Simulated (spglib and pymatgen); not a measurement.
This cell was written in a non-standard basis with a shifted origin.

```
CELL_PARAMETERS angstrom
     -4.19505     2.02028     1.98153
     -4.23690     1.80667    -2.09548
     -7.77050    -6.65995     2.47303
ATOMIC_POSITIONS crystal
  Au 0.76063 0.07880 0.40972
  Au 0.35487 0.77707 0.51375
  Au 0.36826 0.28547 0.00876
  Au 0.15765 0.37714 0.31104
  Au 0.55467 0.67548 0.21236
  Au 0.94704 0.46881 0.61332
  Au 0.55183 0.17437 0.71409
  Au 0.76347 0.57991 0.90799
  Au 0.96043 0.97721 0.10833
  Hf 0.15765 0.87714 0.81104
```

**Question.** Determine the space group and list the independent atoms.

**Answer.** Monoclinic, point group 2/m, Pearson symbol mS20; the primitive cell holds 10 atoms. Sites, in one of the equivalent choices of origin:

Space group C2/m (No. 12); a = 9.260 Å, b = 4.083 Å, c = 9.401 Å, α = 90.00°, β = 92.06°, γ = 90.00°

```json
[
 {"atom": "Hf", "site": "2d", "symmetry": "2/m", "x": "0.0000", "y": "0.5000", "z": "0.5000"},
 {"atom": "Au", "site": "2a", "symmetry": "2/m", "x": "0.0000", "y": "0.0000", "z": "0.0000"},
 {"atom": "Au", "site": "4i", "symmetry": "m", "x": "0.2017", "y": "0.5000", "z": "0.0987"},
 {"atom": "Au", "site": "4i", "symmetry": "m", "x": "0.2028", "y": "0.0000", "z": "0.5969"},
 {"atom": "Au", "site": "4i", "symmetry": "m", "x": "0.3999", "y": "0.0000", "z": "0.2027"},
 {"atom": "Au", "site": "4i", "symmetry": "m", "x": "0.0917", "y": "0.0000", "z": "0.3023"}
]
```

Structure: Materials Project mp-1224390, relaxed with DFT. Worked out with spglib and pymatgen to 0.01 Å.
